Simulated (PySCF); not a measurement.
Gas-phase reaction: SnHCl3 + 3 SnF4 + 3 H2 → 4 SnHF3 + 3 HCl

Energies from PySCF, thermal terms from the rigid-rotor harmonic-oscillator model, ideal gas at 1 bar. † marks an energy on the PBE0/def2-TZVP geometry and frequencies. MP2 freezes the core. All species are closed-shell singlets. Sn: scalar-relativistic def2 core potential, no spin-orbit coupling. SnHCl3, SnHF3: computed as isolated molecules; such fragments, hydroxides, amides, oligomers or adducts are transient or little studied in the gas. MP2 isn't extrapolated to the basis-set limit.

HF/def2-TZVP† gives ΔH°(298 K) = 97 kJ.

### Question
What do MP2/def2-SVP†, LDA/def2-TZVP†, BLYP/def2-TZVP† give?

### Answer
MP2/def2-SVP†: 119 kJ; LDA/def2-TZVP†: 78 kJ; BLYP/def2-TZVP†: 103 kJ. For scale, ΔH°(298 K) is 97 kJ at this level, 114 kJ at ωB97M-V/def2-TZVP†, and runs from -4 to 152 kJ over the 18 levels computed.
